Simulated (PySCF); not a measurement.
Gas-phase reaction: 2 SO2 ⇌ S2O + O3

Method: PySCF energies (xtb for GFN2) plus ideal-gas RRHO corrections (1 bar). Table values come from the NASA 1993 polynomials. After a fit of one offset per element over all species, the range-separated, M06-2X, PBE0/def2-QZVP and CCSD(T)/def2-TZVPP enthalpies, where run, lie to one side of the table for S2O (+20 kJ/mol), O3 (+19 kJ/mol): a fault of the table's entry, another state or a shared error of the levels is possible; this was not checked at source. † marks an energy on the PBE0/def2-TZVP geometry and frequencies; other levels use their own. CCSD(T) freezes the core. All species are closed-shell singlets. B3LYP is the form with VWN-RPA correlation. CCSD(T) isn't extrapolated to the basis-set limit; its ΔH°(298 K) is 534.6 kJ in def2-SVP and 671.9 kJ in def2-TZVPP. The harmonic model lacks anharmonicity and excited electronic states, which grow with temperature; levels with a mode under 35 cm⁻¹ are left out. Strong static correlation: O3. The table's entry may be an old estimate for S2O (not checked at source). Warning, large T1 diagnostic: O3, S2O, SO2 (CCSD(T)/def2-SVP†).

log10 K (1 bar standard state):

| T (K) | table | B3LYP/def2-TZVP† | BLYP/def2-TZVP† | CCSD(T)/def2-SVP† | GFN2-xTB |
|---|---|---|---|---|---|
| 500 | -70.4 | -69.1 | -64.0 | -55.4 | -70.5 |
| 1000 | -34.8 | -34.3 | -31.7 | -27.4 | -35.0 |
| 1200 | -28.9 | -28.5 | -26.4 | -22.8 | -29.1 |
| 1800 | -19.0 | -18.8 | -17.4 | -15.0 | -19.2 |
| 2000 | -17.0 | -16.9 | -15.6 | -13.4 | -17.2 |
Ten kJ in ΔG° is worth 1.04 decades in K at 500 K and 0.26 at 2000 K.
